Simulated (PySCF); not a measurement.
Gas-phase reaction: 3 SnH2F2 + 2 Cl → 2 SnF3 + 4 H + SnH2Cl2

Method: PySCF energies plus ideal-gas RRHO corrections (1 bar). † marks an energy on the PBE0/def2-TZVP geometry and frequencies. MP2 and CCSD(T) freeze the core. Open shells (unrestricted): Cl (multiplicity 2, electronic degeneracy 6), SnF3 (multiplicity 2), H (multiplicity 2); the rest are closed-shell singlets. Spin-orbit splitting is ignored; it lowers the true energy and changes the entropy of Cl. B3LYP is the form with VWN-RPA correlation. Sn: scalar-relativistic def2 core potential, no spin-orbit coupling. SnH2F2, SnF3, SnH2Cl2: computed as isolated molecules; such fragments, hydroxides, amides, oligomers or adducts are transient or little studied in the gas. MP2 isn't extrapolated to the basis-set limit; its ΔH°(298 K) is 438.2 kJ in def2-SVP and 432.5 kJ in def2-TZVPP. CCSD(T) isn't extrapolated to the basis-set limit; its ΔH°(298 K) is 518.7 kJ in def2-SVP and 518.6 kJ in def2-TZVPP. The harmonic model lacks anharmonicity and excited electronic states, which grow with temperature; levels with a mode under 35 cm⁻¹ are left out. Soft modes under 120 cm⁻¹ make the harmonic entropy rough for SnH2Cl2.

ΔH° and ΔS° at 298 K: B3LYP/def2-TZVP† 490 kJ, 193 J/K; CCSD(T)/def2-TZVPP† 519 kJ, 193 J/K; M06-2X/def2-TZVP† 433 kJ, 193 J/K; MP2/def2-SVP† 438 kJ, 193 J/K; MP2/def2-TZVPP† 432 kJ, 193 J/K; PBE/def2-TZVP† 394 kJ, 193 J/K.

With the heat capacities included, give log10 K (1 bar) at 500, 800, 1000, 1600, 1800 K from B3LYP/def2-TZVP†, CCSD(T)/def2-TZVPP†, M06-2X/def2-TZVP†, MP2/def2-SVP†, MP2/def2-TZVPP†, PBE/def2-TZVP†.


```
T (K)  B3LYP/def2-TZVP†  CCSD(T)/def2-TZVPP†  M06-2X/def2-TZVP†  MP2/def2-SVP†  MP2/def2-TZVPP†  PBE/def2-TZVP†
-----  ----------------  -------------------  -----------------  -------------  ---------------  --------------
500               -40.9                -43.8              -35.0          -35.4            -34.8           -30.8
800               -21.2                -23.1              -17.5          -17.8            -17.5           -14.9
1000              -14.6                -16.1              -11.6          -11.9            -11.6            -9.6
1600               -4.6                 -5.5               -2.7           -2.9             -2.7            -1.5
1800               -2.7                 -3.6               -1.1           -1.2             -1.1             0.0
```
